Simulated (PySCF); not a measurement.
Gas-phase reaction: 2 CCl₄ + C₂H₆ + 2 HF = 4 CH₂Cl₂ + F₂

Energies from PySCF, thermal terms from the rigid-rotor harmonic-oscillator model, ideal gas at 1 bar. 'Table' is the NASA 1993 thermochemical table (part measured, part estimated). † marks an energy on the PBE0/def2-TZVP geometry and frequencies; other levels use their own. CCSD(T) freezes the core. 6-31G* has spherical d functions here. All species are closed-shell singlets. B3LYP is the form with VWN-RPA correlation. CCSD(T) isn't extrapolated to the basis-set limit; its ΔH°(298 K) is 428.4 kJ in def2-SVP and 425.5 kJ in def2-TZVPP. The harmonic model lacks anharmonicity and excited electronic states, which grow with temperature; levels with a mode under 35 cm⁻¹ are left out. Internal rotation in C₂H₆ is treated as a harmonic vibration of one conformer, which makes the entropy rough.

ΔH° and ΔS° at 298 K: table 439 kJ, 88 J/K; B3LYP/6-31G* 266 kJ, 88 J/K; CCSD(T)/def2-SVP† 428 kJ, 88 J/K; M06-2X/def2-TZVP† 422 kJ, 88 J/K.

Task: With the heat capacities included, give log10 K at 800, 1200, 1400, 1800, 2500 K for each.

Result: 
```tsv
T (K)	table	B3LYP/6-31G*	CCSD(T)/def2-SVP†	M06-2X/def2-TZVP†
800	-24.7	-13.4	-24.0	-23.6
1200	-15.5	-8.0	-15.0	-14.8
1400	-12.9	-6.4	-12.5	-12.3
1800	-9.4	-4.4	-9.1	-8.9
2500	-6.0	-2.5	-5.8	-5.7
```
Ten kJ in ΔG° is worth 0.65 decades in K at 800 K and 0.21 at 2500 K. Holding ΔH° and ΔS° at their 298 K values would give -4.6 (table), -1.0 (B3LYP/6-31G*), -4.4 (CCSD(T)/def2-SVP†) at 2500 K.
